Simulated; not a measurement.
# Tunnelling decay and corrugation (surface alloy): Rh(111)-(2x1)-Gd surface alloy; Rh(111)-(2x2)-Fe surface alloy; and others

A simple barrier model says that the current falls as exp(−2κz) with κ = 0.512 √φ (Å⁻¹, φ in eV). How well does that hold over real surfaces, and how fast does atomic contrast fade as the tip draws back?

Set-up. Plane waves with PAW datasets (the program's set soft_2), functional as listed; relaxed slabs, Tersoff-Hamann images of the filled states within the window listed under the Fermi level. κ is fitted to the planar mean between 3 and 5 Å over the top atom; the model's barrier is the work function plus half the window. A setpoint is the mean density at the height named.

The runs side by side:

| surface | functional | work function (eV) | window (eV) | κ, model (Å⁻¹) | κ, fitted (Å⁻¹) | near setpoint (Å): corrugation (Å) | far setpoint (Å): corrugation (Å) |
| --- | --- | --- | --- | --- | --- | --- | --- |
| Rh(111)-(2x1)-Gd surface alloy | PBE-D3(BJ) | 3.30 | 0.20 | 0.94 | 0.93 | 3: 0.174 | 4.5: 0.077 |
| Ti(0001)-(2x1)-Sb surface alloy | PBE-D3(BJ) | 3.90 | 0.30 | 1.03 | 1.12 | 3: 0.449 | 5: 0.278 |
| Ru(0001)-c(4x2)-Si surface alloy | PBE | 4.82 | 0.40 | 1.15 | 1.20 | 3: 0.452 | 4.5: 0.264 |
| Pd(100)-(3x1)-Ag surface alloy | PBE | 4.92 | 0.20 | 1.15 | 1.16 | 2.5: 0.308 | 4: 0.180 |
| Pd(100)-p(2x2)-Ge surface alloy | PBE | 4.94 | 0.30 | 1.16 | 1.21 | 3: 0.422 | 4.5: 0.288 |
| Rh(111)-(2x2)-Fe surface alloy | PBE | 5.05 | 0.40 | 1.17 | 1.21 | 3: 0.370 | 5: 0.184 |

What this shows: The fitted κ is 0.99 to 1.09 times the model's, and larger in 5 of 6. Momentum along the surface adds to κ² and raises it, while a barrier that has not reached its full height this near the surface lowers it. Worked for Rh(111)-(2x1)-Gd surface alloy: 0.512 × √(3.30 + 0.10) = 0.94 Å⁻¹; with the fitted 0.93 Å⁻¹ the current falls by exp(2 × 0.93) = 6.4 per Å. Where it is still over 0.005 Å at the far setpoint (6 rows), the corrugation falls by a factor of 1.3 to 1.7 per Å.

What the numbers leave out: The model has an s-wave tip and no forces between tip and sample. Semilocal potentials reach the vacuum level too fast, without an image tail. The surfaces are built from prototypes and need not be the stable ones; functionals, windows and heights differ between rows (the narrowest window from 0.2 eV on is taken, and runs with charge in the vacuum are left out), and rows with Cr, Mn, Fe, Co, Ni or Gd rest on one magnetic start or none. The table is a selection: not every member that was run is listed.

Wall times in the study that this comes from, which may hold more runs than are used here, on shared hosts:

| run | level | formula | atoms | k-mesh | cutoff | hardware | wall time |
| --- | --- | --- | --- | --- | --- | --- | --- |
| relaxation of atoms | PBE-D3(BJ), spin-polarised | GdRh7 | 8 | 6×12×1 | 420 eV | 4 threads of Arm Neoverse V1 | 6.3 min |
| SCF and DOS | PBE-D3(BJ), spin-polarised | GdRh7 | 8 | 12×24×1 | 420 eV | 4 threads of Arm Neoverse V1 | 7.7 min |
| relaxation of atoms | PBE-D3(BJ) | Ti7Sb | 8 | 6×11×1 | 420 eV | 2 threads of Intel Xeon Platinum 8488C (Sapphire Rapids) | 93 s |
| SCF and DOS | PBE-D3(BJ) | Ti7Sb | 8 | 12×24×1 | 420 eV | 2 threads of Intel Xeon Platinum 8488C (Sapphire Rapids) | 4.5 min |
| relaxation of atoms | PBE | SiRu15 | 16 | 5×6×1 | 420 eV | 4 threads of Arm Neoverse V1 | 3.2 min |
| SCF and DOS | PBE | SiRu15 | 16 | 12×14×1 | 420 eV | 4 threads of Arm Neoverse V1 | 11 min |
| relaxation of atoms | PBE | AgPd11 | 12 | 4×10×1 | 420 eV | 8 threads of Arm Neoverse N1 | 2.1 min |
| SCF and DOS | PBE | AgPd11 | 12 | 8×22×1 | 420 eV | 8 threads of Arm Neoverse N1 | 3.1 min |
| SCF | r2SCAN | AgPd11 | 12 | 8×22×1 | 500 eV | 8 threads of Arm Neoverse N1 | 8.4 min |
| SCF | LDA | AgPd11 | 12 | 8×22×1 | 420 eV | 8 threads of Arm Neoverse N1 | 3 min |
| relaxation of atoms | PBE | GePd15 | 16 | 5×5×1 | 420 eV | 4 threads of Intel Xeon 6975P-C (Granite Rapids) | 64 s |
| SCF and DOS | PBE | GePd15 | 16 | 12×12×1 | 420 eV | 4 threads of Intel Xeon 6975P-C (Granite Rapids) | 92 s |
| relaxation of atoms | PBE, spin-polarised | FeRh15 | 16 | 6×6×1 | 420 eV | 4 threads of Arm Neoverse V1 | 5 min |
| SCF and DOS | PBE, spin-polarised | FeRh15 | 16 | 12×12×1 | 420 eV | 4 threads of Arm Neoverse V1 | 7.5 min |
| SCF | RPBE, spin-polarised | FeRh15 | 16 | 12×12×1 | 420 eV | 4 threads of Arm Neoverse V1 | 5.2 min |
| SCF | r2SCAN, spin-polarised | FeRh15 | 16 | 12×12×1 | 500 eV | 4 threads of Arm Neoverse V1 | 14 min |
